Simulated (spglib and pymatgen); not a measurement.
This cell was written in a non-standard basis with a shifted origin.

```
NbVNi
1.0
    0.00000    -2.44754     4.23334
    8.06922    -2.44754    -4.23334
    8.06922     0.00000     0.00000
Nb Ni V
4 4 4
Cartesian
 11.21218  -3.11775   1.22399
 12.18509  -3.11775  -1.60888
  8.05873  -3.11775   1.22399
  7.08582  -3.11775  -1.60888
  7.57224  -0.67021  -0.12281
  5.60085  -1.91699   0.68491
 13.67007  -4.31851   0.68491
  3.62945  -0.67021  -0.12281
  9.63546  -1.90915  -0.85535
  9.63546  -3.11775  -2.90344
  5.60085  -3.11775   2.79439
  9.63546  -4.32635  -0.85535
```

### Question
What is the symmetry of this crystal? Give space group, standard cell and sites.

### Answer
Orthorhombic, point group mm2, Pearson symbol oS24; the primitive cell holds 12 atoms. Sites, in one of the equivalent choices of origin:

Space group Amm2 (No. 38); a = 8.0692 Å, b = 4.8951 Å, c = 8.4667 Å, α = β = γ = 90.00°

```tsv
atom	site	symmetry	x	y	z
Nb	4c	.m.	0.1840	0.0000	0.3244
Nb	4c	.m.	0.3046	0.0000	0.6590
V	2a	mm2	0.0000	0.0000	0.8445
V	4e	m..	0.5000	0.2469	0.4134
V	2b	mm2	0.5000	0.5000	0.6715
Ni	4c	.m.	0.2443	0.0000	0.9999
Ni	4d	m..	0.0000	0.2547	0.0953
```

Structure: Materials Project mp-1220599, relaxed with DFT. Analysis: spglib and pymatgen, 0.01 Å.
